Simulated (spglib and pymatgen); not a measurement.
A powder of AgPt is trigonal.

Simulated powder pattern, Cu Kα, λ = 1.54184 Å (kinematic, ideal powder, no thermal factors, no anomalous dispersion; the 18 strongest lines at most, above 1 %, up to 2θ = 90°):

| 2θ (°) | I/Imax (%) |
|---|---|
| 18.69 | 14 |
| 37.69 | 8.2 |
| 37.91 | 37 |
| 39.31 | 100 |
| 45.30 | 67 |
| 49.41 | 4.1 |
| 59.34 | 2.5 |
| 65.04 | 23 |
| 66.95 | 21 |
| 70.20 | 3.2 |
| 77.82 | 14 |
| 79.46 | 1.2 |
| 79.60 | 26 |
| 80.49 | 13 |
| 81.03 | 4.1 |
| 84.55 | 11 |
| 84.96 | 1.1 |
| 87.58 | 1.0 |

Question: Index the lines and give the lattice centring and cell parameters.

Answer: Centring R, a = 2.7953 Å, b = 2.7953 Å, c = 14.2395 Å, α = 90.00°, β = 90.00°, γ = 120.00°. Lines: 18.69° (0003), 37.69° (1 0 -1 1), 37.91° (0006), 39.31° (0 1 -1 2), 45.30° (1 0 -1 4), 49.41° (0 1 -1 5), 59.34° (1 0 -1 7), 65.04° (0 1 -1 8), 66.95° (1 1 -2 0), 70.20° (1 1 -2 3), 77.82° (1 0 -1 10), 79.46° (0 2 -2 1), 79.60° (1 1 -2 6), 80.49° (2 0 -2 2), 81.03° (0 0 0 12), 84.55° (0 2 -2 4), 84.96° (0 1 -1 11), 87.58° (2 0 -2 5). The structure behind the pattern has space group R-3m, hexagonal axes (No. 166); the lines alone need not fix it.

Structure: Materials Project mp-1229015, relaxed with DFT. Analysis: spglib and pymatgen, 0.01 Å.
